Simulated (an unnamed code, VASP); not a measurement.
# Cross-check of ZnP between VASP and the unnamed code

One calculation is typed for both programs; each brings its own data sets and cutoff. How far apart do they land? The cell is invented: other elements were put on sites of a known structure type. It may not be a known or stable phase. The cell comes out of the VASP series on this material, whose earlier steps may have relaxed, scaled or displaced it; both programs get it as it stands.

Calculated with the unnamed code; plane waves, with VASP 6.6.1 beside it; zone-centre phonons at PBEsol with D3(BJ).

### Step 1. Starting point

The structure is cubic, space group Pm-3m (No. 221). Conventional cell: a = 3.062 Å, b = 3.062 Å, c = 3.062 Å, α = 90.00°, β = 90.00°, γ = 90.00°. Nearest to Zn lie 8 P at 2.65 Å. P has 8 Zn at 2.65 Å nearest. Farther neighbours are not listed.

### Step 2. The unnamed code: zone-centre phonons, PBEsol with D3(BJ)

The unnamed code runs on its default PAW (the set named soft_2) files.

Second derivatives magnify differences that forces hide, and they need a tight electronic threshold.

The input, input.yaml:

```yaml
crystal:
  lattice:
    - [3.0620794111, 0.0, 0.0]
    - [0.0, 3.0620794111, 0.0]
    - [0.0, 0.0, 3.0620794111]
  atoms:
    - { symbol: Zn, position: [0.0, 0.0, 0.0] }
    - { symbol: P, position: [0.5, 0.5, 0.5] }
hamiltonian:
  xc: pbesol
  pseudopotentials: { kind: paw }
  dispersion: d3bj
kpoints:
  mp_grid: { grid: [7, 7, 7] }
scf:
  occupations: { method: gaussian, width: 0.05 }
phonons:
  method: dfpt
  qpoints: [[0, 0, 0]]
```

Run with:

```console
$ dft run input.yaml --threads 4 --pin off --max-ram 9216MiB --backend cpu --events-out ev --progress --plain --runs-dir out
```

Numbers of over 12 decimals in the logs are rounded to 6 here.

Output:

```text
Engine: dft, x86_64-unknown-linux-gnu
Pseudopotentials: kind: paw
Pseudopotential: Zn, paw, valence charge 12, recommended cutoff 420 eV (normal), Zn.paw
Pseudopotential: P, paw, valence charge 5, recommended cutoff 420 eV (normal), P.paw
Functional definition: PBEsol
  exchange = pbesol_x
  correlation = pbesol_c
Crystal: 2 atoms, lattice volume = 28.711 Å³
Basis set: ecut = 420 eV, 587 PW (Γ), exchange–correlation on 48×48×48 points (8 copies of the dense FFT grid, shifted against one another)
Bands: 13, of which v1, the nominal top of the filled ones, is band 9 counted from 1 (8 counted from 0)
Symmetry: 48 space group operations
k-points: 40 of 343 (irreducible under 8 space group operations, time reversal used)
Non-local potential: Zn, projectors of the file, l = 0: 2, l = 1: 2, l = 2: 3, l = 3: 1
Non-local potential: P, projectors of the file, l = 0: 2, l = 1: 2, l = 2: 2
PAW form: soft (Blöchl's): semilocal exchange-correlation on the pseudo side does not see the compensation charge
PAW frozen core: Zn, regenerated for the run's functional, and the local potential with it (the file was generated under x = pbe(κ = 0.804, μ = 0.219515), c = pbe(β = 0.066725))
PAW frozen core: P, regenerated for the run's functional, and the local potential with it (the file was generated under x = pbe(κ = 0.804, μ = 0.219515), c = pbe(β = 0.066725))
PAW one-centre angular grid: Zn, 590 points (default); XC on 64 Gauss nodes
PAW one-centre angular grid: P, 110 points (default); XC on 64 Gauss nodes
Initial density: superposition of atomic densities (neutral atoms: chi_scale 0, normalization atom), corrected by the library's trained network
Initial wavefunctions: pseudopotential atomic-orbital guess
Functional: x = pbesol(κ = 0.804, μ = 0.123457), c = pbesol(β = 0.046)
SCF iter   1: F=—  HF=-4020.986304 eV  |F-HF|=—  |Δ(HF+E_count)|=         —  Δρ=4.64e-3  dr2=7.44e-3  ethr=1.77e-3  ⟨swp⟩=5.9  Hψ=3068  notcnv=0
preconditioner: auto → none  [insulator: Δε(μ)=0.254 eV  Ē_g=12.246 eV  σ=0.050 eV  W_gap=0.71  n_scr=6 (ndim 8)  ℏωp=28.6 eV  f_vac=0.000  D(μ)=0.68/eV (n_scr^D=6)  ε∞_Penn≈6.4]
SCF iter   2: F=—  HF=-4020.983828 eV  |F-HF|=—  |Δ(HF+E_count)|=   2.48e-3  Δρ=1.61e-3  dr2=3.76e-4  ethr=4.38e-5  ⟨swp⟩=2.6  Hψ=1208  notcnv=0  defer=13
SCF iter   3: F=—  HF=-4020.983857 eV  |F-HF|=—  |Δ(HF+E_count)|=   2.99e-5  Δρ=3.37e-4  dr2=2.18e-5  ethr=2.21e-6  ⟨swp⟩=2.0  Hψ=692  notcnv=0  defer=13
SCF iter   4: F=—  HF=-4020.983885 eV  |F-HF|=—  |Δ(HF+E_count)|=   2.80e-5  Δρ=6.34e-4  dr2=6.51e-5  ethr=1.28e-7  ⟨swp⟩=2.0  Hψ=815  notcnv=0  defer=13
SCF iter   5: F=—  HF=-4020.983863 eV  |F-HF|=—  |Δ(HF+E_count)|=   2.29e-5  Δρ=1.67e-5  dr2=6.34e-8  ethr=1.28e-7  ⟨swp⟩=2.0  Hψ=795  notcnv=0  defer=13
SCF iter   6: F=—  HF=-4020.983862 eV  |F-HF|=—  |Δ(HF+E_count)|=   6.21e-7  Δρ=2.48e-6  dr2=2.11e-9  ethr=3.73e-10  ⟨swp⟩=2.0  Hψ=832  notcnv=0  defer=13
SCF iter   7: F=-4020.983862 eV  HF=-4020.983862 eV  |F-HF|=2.27e-12  |Δ(HF+E_count)|=  7.90e-10  Δρ=1.81e-7  dr2=3.78e-12  ethr=1.00e-12  ⟨swp⟩=7.2  Hψ=3214  notcnv=0
SCF 1 converged in 7 iterations: F = -4020.983862 eV  dr2 = 3.78e-12
  greatest PAW one-centre occupation: 0.983 electrons in one spin orbital (limit 2), on the Zn atom at site 0 (counted from 0), in its partial waves of l = 2
DFPT response loops at Γ: preconditioner auto → Kerker (q_TF=auto, 2.500 Å⁻¹) (partly filled bands, converged f_vac=0.000); β = 1.00, the filter's whole step (`scf.mixing.beta` (0.50) is not read by the response loops under this deck's `scf.mixing.preconditioner`; to damp them name `kerker` or `kerker_dos`, under which they read `scf.mixing.beta`, and type it under 1.00, their step now; both keys bind the ground state too); Broyden in place of MSR1
SCF converged after 7 iterations
Free energy (F): -4020.983862 eV
Harris-Foulkes:  -4020.983862 eV  (|F-HF|=2.27e-12)
Internal energy: -4020.983013 eV  (E = F + TS)
E sigma→0 (E₀):  -4020.983437 eV
Entropy (-TS):   -0.000849 eV (-0.425 meV/atom)
Fermi energy:    11.453730 eV
--- Per-component energies (eV) ---
  E_band       = 80.001443
  E_kinetic    = 201.864378
  E_local      = -1698.361024  (includes V_loc(G=0)·N_el)
  E_nonlocal   = 648.318611
  E_hartree    = 721.910152
  E_xc         = -197.421486
  E_vxc        = -114.195191  (∫ρ·V_xc dr)
  E_paw        = -2343.640689  (= ΣΔE_a)
  E_vpaw       = -401.445310  (= ΣTr[D̂ρ^β])
  E_aug_tail   = -0.000338  (compensation charges beyond the density's cutoff)
  E_ewald      = -1353.718712
  E_disp       = -0.777356  (pairwise vdW)
  E_core_change = 0.843451  (= ΣΔE_core)
  E_smearing   = -0.000849  (= −TS)
  E_closure    = 0.000000  (closes the sum)
  Σ components = -4020.983862   (vs F -4020.983862, Δ=0.00e0)
--- Band table (eV; the first three rows and the last of 40) ---
  k-point 0: bands = [... 5 lower, 4.2001, 11.1176, 11.1176, 11.1176, 13.4587, 16.5075, 16.5075, 25.6662]
  k-point 1: bands = [... 5 lower, 4.2056, 8.8691, 11.4343, 11.4343, 14.4196, 16.6875, 18.4482, 23.0989]
  k-point 2: bands = [... 5 lower, 4.2181, 6.1693, 12.2836, 12.2836, 15.3471, 17.1798, 20.3071, 20.3071]
  k-point 39: bands = [... 5 lower, 4.4383, 8.1944, 9.0271, 9.0271, 11.9474, 12.2720, 12.2720, 15.4219]
--- Phonons (Γ-DFPT): 2 representative perturbations + reference, on 40 of 343 k-points (Σ response iterations 6) ---
  k mesh reduced under 8 symmetry operations, with k and −k counted as one. Each operation leaves every solved perturbation unchanged. A smaller set is not used because it would not reduce the number of displacements times k-points to solve
  ASR residual: 2.668e-5 → 0.000e0 eV/Å²; symmetrization residual: 2.091e-6 eV/Å²
  pairwise dispersion correction: d3bj (s6 = 1.0, s8 = 2.9491, a1 = 0.4466, a2_bohr = 6.1742), with the weights of each atom's references fixed at the reference crystal's, and the forces and stress that the weights' published response gives there kept as a pressure on the atom's counted neighbours (hamiltonian.dispersion)
  ASR residual per site (eV/Å²): 1.97e-5 2.67e-5
  Γ frequencies (cm⁻¹): 0.00 0.00 0.00 142.10 142.10 142.10
  non-analytic LO–TO correction: not included (Born effective charges unavailable; polar crystals: no LO–TO splitting at Γ)
--- Phonons (arbitrary-q DFPT): 1 explicit q-point ---
  q = [0, 0, 0] (of the zone-centre solve; hermiticity 2.68e-6, symmetrization 3.45e-13): -0.00 0.00 0.00 142.10 142.10 142.10
  sum rule: each row above includes the acoustic sum rule's correction from the zone centre's row sums; it moved no ω² by more than (0.48 cm⁻¹)²
```

Wall time 2.5 s (4 threads of AMD EPYC 7R43, shared host); peak memory 0.41 GiB; 7.4 s of CPU time.

### Step 3. VASP: zone-centre phonons, PBEsol with D3(BJ)

The same cell, functional, mesh and smearing now go to VASP, with its own data sets and cutoff.

Lines of VASP's logs that name or quote its potential files are left out.

The input, INCAR:

```
SYSTEM = ZnP
PREC = Accurate
ENCUT = 400
EDIFF = 1E-08
NELM = 100
ISMEAR = 0
SIGMA = 0.05
LREAL = .FALSE.
ALGO = Normal
GGA = PS
IVDW = 12
LORBIT = 11
LWAVE = .FALSE.
LCHARG = .FALSE.
IBRION = 6
NFREE = 2
POTIM = 0.015
ISIF = 2
NSW = 1
```

The input, POSCAR:

```
ZnP
1.0
    3.0620794111      0.0000000000      0.0000000000
    0.0000000000      3.0620794111      0.0000000000
    0.0000000000      0.0000000000      3.0620794111
Zn P
1 1
Direct
    0.0000000000      0.0000000000      0.0000000000
    0.5000000000      0.5000000000      0.5000000000
```

The input, KPOINTS:

```
Automatic mesh
0
Gamma
7 7 7
0 0 0
```

Potentials, in the order of the species: Zn and P (PBE family, release 64).

Run with:

```console
$ mpirun -np 1 vasp_std
```

Output:

```text
[banner, memory and clock lines left out]
running    1 mpi-ranks, on    1 nodes
 distrk:  each k-point on    1 cores,    1 groups
 distr:  one band on    1 cores,    1 groups

 POSCAR found type information on POSCAR ZnP
 POSCAR found :  2 types and       2 ions
|                                                                             |
|               ----> ADVICE to this user running VASP <----                  |
|                                                                             |
|     You enforced a specific xc type in the INCAR file but a different       |
|     [... a line on the potential file left out ...]
|     I HOPE YOU KNOW WHAT YOU ARE DOING!                                     |
|                                                                             |

 LDA part: xc-table for (Slater+PW92), standard interpolation
 POSCAR, INCAR and KPOINTS ok, starting setup
 FFT: planning ... GRIDC
 FFT: planning ... GRID_SOFT
 FFT: planning ... GRID
 WAVECAR not read
 entering main loop
       N       E                     dE             d eps       ncg     rms          rms(c)
DAV:   1     0.554102361673E+02    0.55410E+02   -0.71182E+03   480   0.148E+03
DAV:   2    -0.433244554310E+01   -0.59743E+02   -0.57350E+02   492   0.238E+02
DAV:   3    -0.685470572672E+01   -0.25223E+01   -0.24748E+01   568   0.498E+01
DAV:   4    -0.687917098244E+01   -0.24465E-01   -0.24435E-01   568   0.474E+00
DAV:   5    -0.687942345563E+01   -0.25247E-03   -0.25245E-03   556   0.520E-01    0.589E+00
DAV:   6    -0.661660568878E+01    0.26282E+00   -0.11577E+00   580   0.399E+01    0.456E+00
DAV:   7    -0.659974598030E+01    0.16860E-01   -0.17769E-01   568   0.837E+00    0.224E+00
DAV:   8    -0.659388797466E+01    0.58580E-02   -0.96720E-03   568   0.128E+00    0.300E-01
DAV:   9    -0.659355670369E+01    0.33127E-03   -0.10792E-03   704   0.894E-01    0.556E-02
DAV:  10    -0.659354046055E+01    0.16243E-04   -0.26343E-04   524   0.164E-01    0.145E-02
DAV:  11    -0.659353961512E+01    0.84543E-06   -0.23519E-05   592   0.112E-01    0.773E-03
DAV:  12    -0.659353936833E+01    0.24680E-06   -0.20180E-06   668   0.385E-02    0.223E-03
DAV:  13    -0.659353931448E+01    0.53850E-07   -0.43203E-07   592   0.190E-02    0.682E-04
DAV:  14    -0.659353929398E+01    0.20495E-07   -0.10236E-07   492   0.329E-03    0.462E-04
DAV:  15    -0.659353929170E+01    0.22831E-08   -0.39761E-09   256   0.187E-03
   1 F= -.73706896E+01 E0= -.73702650E+01  d E =-.849078E-03
[...]
2 F= -.73705029E+01 E0= -.73700784E+01  d E =-.849025E-03
[...]
3 F= -.73705029E+01 E0= -.73700784E+01  d E =-.849025E-03
[...]
4 F= -.73705072E+01 E0= -.73700827E+01  d E =-.849025E-03
 Finite differences progress:
  Degree of freedom:   2/  2
  Displacement:        1/  2
  Total:               3/  4
 bond charge predicted
       N       E                     dE             d eps       ncg     rms          rms(c)
DAV:   1    -0.659234265595E+01    0.10145E-02   -0.27385E-01   960   0.308E+00    0.150E-01
DAV:   2    -0.659341408368E+01   -0.10714E-02   -0.12155E-02  1088   0.886E-01    0.392E-02
DAV:   3    -0.659336419602E+01    0.49888E-04   -0.11754E-04  1096   0.105E-01    0.184E-02
DAV:   4    -0.659335721477E+01    0.69813E-05   -0.33827E-05  1088   0.441E-02    0.559E-03
DAV:   5    -0.659335718748E+01    0.27290E-07   -0.52288E-06  1064   0.187E-02    0.398E-03
DAV:   6    -0.659335713759E+01    0.49883E-07   -0.23344E-07  1096   0.425E-03    0.218E-03
DAV:   7    -0.659335714047E+01   -0.28720E-08   -0.26694E-08  1092   0.138E-03
   5 F= -.73705072E+01 E0= -.73700827E+01  d E =-.849025E-03
 Finite differences progress:
  Degree of freedom:   2/  2
  Displacement:        2/  2
  Total:               4/  4
```

OUTCAR, selected parts (step 3):

```text
ion  position               nearest neighbor table
   1  0.000  0.000  0.000-   2 2.65   2 2.65   2 2.65   2 2.65   2 2.65   2 2.65   2 2.65   2 2.65

  LATTYP: Found a simple cubic cell.
 ALAT       =     3.0620794111

 Subroutine GETGRP returns: Found 48 space group operations
 (whereof 48 operations were pure point group operations)

The static configuration has the point symmetry O_h .

 Found     20 irreducible k-points:

   k-points           NKPTS =     20   k-points in BZ     NKDIM =     20   number of bands    NBANDS=     12

   dimension x,y,z NGX =    20 NGY =   20 NGZ =   20
   dimension x,y,z NGXF=    40 NGYF=   40 NGZF=   40

   ENCUT  =  400.0 eV  29.40 Ry    5.42 a.u.   4.99  4.99  4.99*2*pi/ulx,y,z

   NELECT =      17.0000    total number of electrons

 k-points in reciprocal lattice and weights: Automatic mesh
   0.00000000  0.00000000  0.00000000       0.003
   0.14285714  0.00000000  0.00000000       0.017
   0.28571429  0.00000000  0.00000000       0.017
   0.42857143  0.00000000  0.00000000       0.017
   0.14285714  0.14285714  0.00000000       0.035
   0.28571429  0.14285714  0.00000000       0.070
   0.42857143  0.14285714  0.00000000       0.070
   0.28571429  0.28571429  0.00000000       0.035
   0.42857143  0.28571429  0.00000000       0.070
[...]
0.42857143  0.42857143  0.28571429       0.070
   0.42857143  0.42857143  0.42857143       0.023

 Edisp (eV)   -0.77715

 average (electrostatic) potential at core
       1 -33.0308       2 -82.5274

 E-fermi :   6.5702

 k-point     1 :       0.0000    0.0000    0.0000
  band No.  band energies     occupation
    ...
      5      -0.6921      2.00000
      6      -0.6921      2.00000
      7       6.2345      2.00000
      8       6.2345      2.00000
      9       6.2354      2.00000
     10       8.5685      0.00000
     11      11.6562      0.00000
     12      11.6572      0.00000

 k-point     2 :       0.1429    0.0000    0.0000
  band No.  band energies     occupation
    ...
      5      -0.7501      2.00000
      6      -0.6866      2.00000
      7       3.9815      2.00000
      8       6.5505      1.42267
      9       6.5505      1.42267
     10       9.5318      0.00000
     11      11.8427      0.00000
     12      13.6107      0.00000

 k-point     3 :       0.2857    0.0000    0.0000
  band No.  band energies     occupation
    ...
      3      -1.1618      2.00000
      4      -0.8725      2.00000
      5      -0.8725      2.00000
      6      -0.6740      2.00000
      7       1.2777      2.00000
      8       7.3978      0.00000
      9       7.3978      0.00000
     10      10.4634      0.00000
     11      12.3540      0.00000
     12      15.4818      0.00000

 Edisp (eV)   -0.77715

  Total      -0.00539     0.00003     0.00003     0.00000     0.00000     0.00000
  in kB      -0.30095     0.00163     0.00163     0.00000     0.00000     0.00000
  external pressure =       -0.10 kB  Pullay stress =        0.00 kB

  energy-cutoff  :      400.00
  volume of cell :       28.71
      direct lattice vectors                 reciprocal lattice vectors
     3.062079411  0.000000000  0.000000000     0.326575463  0.000000000  0.000000000
     0.000000000  3.062079411  0.000000000     0.000000000  0.326575463  0.000000000
     0.000000000  0.000000000  3.062079411     0.000000000  0.000000000  0.326575463

 POSITION                                       TOTAL-FORCE (eV/Angst)
 -----------------------------------------------------------------------------------
      0.00000      0.00000      0.00000        -0.024196      0.000000     -0.000000
      1.51604      1.53104      1.53104         0.024196      0.000000      0.000000
 -----------------------------------------------------------------------------------
    total drift:                                0.000156      0.000000      0.000001

  FREE ENERGIE OF THE ION-ELECTRON SYSTEM (eV)
  ---------------------------------------------------
  free  energy   TOTEN  =        -7.3705072071 eV

  energy  without entropy=       -7.3696581818  energy(sigma->0) =       -7.37008269

 Eigenvectors and eigenvalues of the dynamical matrix
 ----------------------------------------------------

   1 f  =    4.333033 THz    27.225250 2PiTHz  144.534429 cm-1    17.919977 meV
             X         Y         Z           dx          dy          dz
      0.000000  0.000000  0.000000    -0.568428   -0.000000   -0.000000
      1.531040  1.531040  1.531040     0.822733    0.000000    0.000000

   2 f  =    4.333033 THz    27.225250 2PiTHz  144.534429 cm-1    17.919977 meV
             X         Y         Z           dx          dy          dz
      0.000000  0.000000  0.000000     0.000000   -0.568428   -0.000000
      1.531040  1.531040  1.531040    -0.000000    0.822733    0.000000

   3 f  =    4.333033 THz    27.225250 2PiTHz  144.534429 cm-1    17.919977 meV
             X         Y         Z           dx          dy          dz
      0.000000  0.000000  0.000000     0.000000    0.000000   -0.568428
      1.531040  1.531040  1.531040     0.000000    0.000000    0.822733

   4 f/i=    0.007804 THz     0.049032 2PiTHz    0.260301 cm-1     0.032273 meV
             X         Y         Z           dx          dy          dz
      0.000000  0.000000  0.000000     0.812533   -0.129153    0.000000
      1.531040  1.531040  1.531040     0.561381   -0.089232    0.000000

   5 f/i=    0.007804 THz     0.049032 2PiTHz    0.260301 cm-1     0.032273 meV
             X         Y         Z           dx          dy          dz
      0.000000  0.000000  0.000000     0.000000    0.000000   -0.822733
      1.531040  1.531040  1.531040     0.000000    0.000000   -0.568428

   6 f/i=    0.007804 THz     0.049032 2PiTHz    0.260301 cm-1     0.032273 meV
             X         Y         Z           dx          dy          dz
      0.000000  0.000000  0.000000    -0.129153   -0.812533   -0.000000
      1.531040  1.531040  1.531040    -0.089232   -0.561381    0.000000

 ELASTIC MODULI CONTR FROM IONIC RELAXATION (kBar)
 Direction    XX          YY          ZZ          XY          YZ          ZX
 --------------------------------------------------------------------------------
 XX           0.0000      0.0000      0.0000      0.0000      0.0000      0.0000
 YY           0.0000      0.0000      0.0000      0.0000      0.0000      0.0000
 ZZ           0.0000      0.0000      0.0000      0.0000      0.0000      0.0000
 XY           0.0000      0.0000      0.0000      0.0000      0.0000      0.0000
 YZ           0.0000      0.0000      0.0000      0.0000      0.0000      0.0000
 ZX           0.0000      0.0000      0.0000      0.0000      0.0000      0.0000
 --------------------------------------------------------------------------------

 total charge
# of ion       s       p       d       tot
------------------------------------------
    1        0.580   0.427   9.774  10.781
    2        1.142   1.251   0.000   2.393
--------------------------------------------------
tot          1.722   1.678   9.774  13.174

[... 3 further parts left out ...]
```

The last energy, forces, stress and levels in OUTCAR belong to the last displaced cell, not to the cell of POSCAR.

### Step 4. Differences

Known differences besides the PAW data sets themselves: the cutoff is 420 eV in the unnamed code and 400 eV in VASP; the unnamed code makes its cores anew for this functional, VASP keeps those of its PBE data sets; VASP leaves aspherical gradient terms in its spheres out (LASPH is not set), the unnamed code keeps them; the unnamed code takes the dispersion share of the force constants at frozen C6 weights, VASP differentiates the full forces; VASP uses finite displacements, the unnamed code perturbation theory. Total energies have different zeros and are not compared.

The two programs side by side:

```tsv
quantity	unnamed code	VASP	difference
mode 4 to 6 (cm⁻¹)	142.1	144.5	-1.68 %
```

### Step 5. Summary of results

- difference in mode 4 to 6 (zone-centre phonons, PBEsol with D3(BJ)): -1.7 %

**Reading.** The difference in mode 4 to 6 is -1.7 % (zone-centre phonons, PBEsol with D3(BJ)), within the 3 % picked in this series as the mark of a large difference. How closely two codes agree says nothing of how well the functional describes the real material.

[Lines on the potential files, build, host, timing and source positions are cut from VASP's logs without a mark.]

[Logs are printed without paths, hosts, clocks, repeated set-up lines and the standing remarks that a program may print on its own settings, such as how far it seeks lower states.]

[Hosts, paths, dates, database ids (printed as entryN), source tags and the programs' standing remarks are cut or masked in the printed files.]
